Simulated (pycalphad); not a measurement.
Source of the numbers: pycalphad with the COST 507 light-alloy database (1999); pressure 1 atm. The data set is of 1999 and partly superseded.

Molar enthalpy of Al-39.44Sn-8.81Zn (wt.%) in equilibrium (SER reference):

| T (K) | H (kJ/mol) | phases |
|---|---|---|
| 1100 | 36.14 | liquid |
| 1060 | 34.89 | liquid |
| 1020 | 33.64 | liquid |
| 980 | 32.39 | liquid |
| 940 | 31.14 | liquid |
| 900 | 29.90 | liquid |
| 880 | 29.29 | liquid |
| 860 | 27.79 | liquid + fcc |
| 820 | 19.73 | fcc + liquid |
| 780 | 16.89 | fcc + liquid |
| 740 | 15.00 | fcc + liquid |
| 700 | 13.44 | fcc + liquid |
| 660 | 12.03 | fcc + liquid |
| 620 | 10.73 | fcc + liquid |
| 580 | 9.50 | fcc + liquid |
| 540 | 8.31 | fcc + liquid |
| 500 | 7.16 | fcc + liquid |
| 460 | 4.80 | fcc + bct (Sn) + hcp (Zn) |
| 440 | 4.14 | fcc + bct (Sn) + hcp (Zn) |
| 420 | 3.51 | fcc + bct (Sn) + hcp (Zn) |
| 380 | 2.31 | fcc + bct (Sn) + hcp (Zn) |

Cooling from 880 K to 460 K, across the freezing range, releases 24.5 kJ/mol, or 584 J/g. The slope is 31 J/(mol K) in the liquid and 33 J/(mol K) just below the solidus, where it includes any heat of precipitation. Liquidus 863 K, solidus 471 K. Changes were sought between steps of 20 K, so a narrower field can be missed.
